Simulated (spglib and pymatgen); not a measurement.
Simulated powder pattern, Cu Kα1, λ = 1.54056 Å (kinematic, ideal powder, no thermal factors, no anomalous dispersion; the 14 strongest lines at most, above 1 %, up to 2θ = 90°):

```tsv
2θ (°)	I/Imax (%)
20.19	31
23.14	27
25.29	100
26.81	21
30.42	19
34.17	19
35.28	17
35.34	40
36.78	34
36.84	30
40.01	29
40.99	26
48.49	17
49.98	22
```

Q: Which structure gives this pattern?
(A) Na2Cd(GeS3)2, Cc (No. 9), a = 7.4450 Å, b = 12.8773 Å, c = 11.7450 Å, α = γ = 90.00°, β = 99.05°
(B) NaSm3GeS7, P6₃ (No. 173), a = b = 10.1498 Å, c = 5.8728 Å, α = β = 90.00°, γ = 120.00°
(C) NaCe3GeS7, P6₃ (No. 173), a = b = 10.2850 Å, c = 5.8641 Å, α = β = 90.00°, γ = 120.00°
(D) Sm3CuGeS7, P6₃ (No. 173), a = b = 10.0620 Å, c = 5.8185 Å, α = β = 90.00°, γ = 120.00°

A: B, NaSm3GeS7, P6₃ (No. 173), a = b = 10.1498 Å, c = 5.8728 Å, α = β = 90.00°, γ = 120.00°

Other candidates: Sm3CuGeS7, DFT-relaxed, Materials Project mp-555978; NaCe3GeS7, DFT-relaxed, Materials Project mp-1191748; Na2Cd(GeS3)2, DFT-relaxed, Materials Project mp-1190146.

Structure: Materials Project mp-1190366, relaxed with DFT. (spglib and pymatgen; tolerance 0.01 Å.)
